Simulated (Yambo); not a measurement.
## Optical response of KYO₂ at +2 % isotropic strain

```
CELL_PARAMETERS angstrom
      1.75181     1.01141     6.26683
     -1.75181     1.01141     6.26683
      0.00000    -2.02282     6.26683
ATOMIC_POSITIONS crystal
  O  0.22717 0.22717 0.22717
  O  0.77283 0.77283 0.77283
  K  0.00000 0.00000 0.00000
  Y  0.50000 0.50000 0.50000
```

Yambo, RPA with local fields on PBEsol bands; 8×8×8 mesh, 51 bands, 4 Ry local-field block, 0.2 eV broadening; field along z.

| E (eV) | Im ε | Re ε | Im ε, independent particles |
|---|---|---|---|
| 0.0 | 0.00 | 3.06 | 0.00 |
| 0.4 | 0.00 | 3.07 | 0.01 |
| 0.8 | 0.01 | 3.08 | 0.01 |
| 1.1 | 0.01 | 3.10 | 0.02 |
| 1.5 | 0.02 | 3.13 | 0.03 |
| 1.9 | 0.03 | 3.18 | 0.04 |
| 2.2 | 0.04 | 3.24 | 0.05 |
| 2.6 | 0.05 | 3.32 | 0.07 |
| 3.0 | 0.07 | 3.43 | 0.09 |
| 3.4 | 0.10 | 3.59 | 0.14 |
| 3.8 | 0.19 | 3.83 | 0.25 |
| 4.1 | 0.49 | 4.17 | 0.65 |
| 4.5 | 1.22 | 4.25 | 1.60 |
| 4.9 | 1.39 | 3.60 | 1.86 |
| 5.2 | 1.47 | 3.44 | 1.95 |
| 5.6 | 1.28 | 3.43 | 1.78 |
| 6.0 | 1.30 | 3.52 | 1.78 |
| 6.4 | 1.68 | 3.80 | 2.32 |
| 6.8 | 2.18 | 3.49 | 3.04 |
| 7.1 | 2.23 | 3.11 | 3.31 |
| 7.5 | 2.05 | 3.20 | 3.48 |
| 7.9 | 2.60 | 3.27 | 4.00 |
| 8.2 | 3.01 | 2.72 | 3.70 |
| 8.6 | 2.72 | 2.29 | 3.13 |
| 9.0 | 2.72 | 2.31 | 3.30 |
| 9.4 | 3.02 | 2.31 | 3.77 |
| 9.8 | 3.23 | 1.48 | 4.12 |
| 10.1 | 2.84 | 1.26 | 3.39 |
| 10.5 | 3.12 | 1.05 | 3.01 |
| 10.9 | 2.89 | 0.31 | 2.43 |
| 11.2 | 2.36 | -0.14 | 1.96 |
| 11.6 | 1.75 | -0.14 | 1.44 |
| 12.0 | 1.41 | -0.07 | 1.19 |
| 12.4 | 0.97 | 0.03 | 0.86 |
| 12.8 | 0.66 | 0.33 | 0.65 |
| 13.1 | 0.57 | 0.66 | 0.65 |
| 13.5 | 0.62 | 0.87 | 0.70 |
| 13.9 | 0.66 | 1.02 | 0.72 |
| 14.2 | 0.69 | 1.06 | 0.67 |
| 14.6 | 0.67 | 1.24 | 0.75 |
| 15.0 | 0.90 | 1.30 | 0.97 |
| 15.4 | 0.90 | 1.16 | 0.87 |
| 15.8 | 0.92 | 1.20 | 0.94 |
| 16.1 | 0.94 | 1.17 | 0.95 |
| 16.5 | 0.95 | 1.13 | 0.96 |
| 16.9 | 0.94 | 1.16 | 1.03 |
| 17.2 | 0.98 | 1.13 | 1.11 |
| 17.6 | 1.05 | 1.04 | 1.13 |
| 18.0 | 0.97 | 0.98 | 1.16 |
| 18.4 | 0.88 | 0.98 | 1.12 |
| 18.8 | 0.81 | 1.06 | 1.26 |
| 19.1 | 0.94 | 1.02 | 1.51 |
| 19.5 | 0.86 | 0.99 | 1.53 |
| 19.9 | 0.83 | 0.94 | 1.44 |

Structure narrower than a few tenths of an eV can come from the finite k mesh. Convergence of the RPA response with its 8×8×8 mesh was not tested. No excitonic effects at this level.

Geometry strained from the cell relaxed with PBEsol, atoms relaxed again.

The structure is a Materials Project entry; no match was found in the copy of COD used, and its stability was not checked.
